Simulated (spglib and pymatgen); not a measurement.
**Sc₆Ga₁₆Os₇ in Fm-3m**

Space group Fm-3m (No. 225); a = b = c = 12.466 Å, α = β = γ = 90.00°

```
atom  site  symmetry       x       y       z
----  ----  --------  ------  ------  ------
Sc     24e      4m.m  0.0000  0.0000  0.2834
Ga     32f       .3m  0.1219  0.1219  0.1219
Ga     32f       .3m  0.3426  0.3426  0.3426
Os      4a      m-3m  0.0000  0.0000  0.0000
Os     24d      m.mm  0.0000  0.2500  0.2500
```

Q: What layers does a cut along (110) meet, and what is the surface unit cell?

A: Surface mesh 8.815 Å × 12.466 Å, angle 90.0°, area 109.88 Å². The stacking repeats (up to a lateral shift) every 4.407 Å. Layers (atoms within 0.1 Å grouped), per mesh:

```json
[
 {"layer": "1", "height (Å)": "0.00", "atoms": "Ga2", "gap to next (Å)": "0.28"},
 {"layer": "2", "height (Å)": "0.28", "atoms": "Sc2", "gap to next (Å)": "0.29"},
 {"layer": "3", "height (Å)": "0.57", "atoms": "Ga4 Os4", "gap to next (Å)": "0.29"},
 {"layer": "4", "height (Å)": "0.87", "atoms": "Sc2", "gap to next (Å)": "0.28"},
 {"layer": "5", "height (Å)": "1.14", "atoms": "Ga2", "gap to next (Å)": "1.63"},
 {"layer": "6", "height (Å)": "2.78", "atoms": "Os3 Sc2 Ga8", "gap to next (Å)": "1.63"}
]
```

The structure is the DFT-relaxed one (GGA, GGA+U or r2SCAN) of Materials Project entry mp-1193385. Worked out with spglib and pymatgen to 0.01 Å.
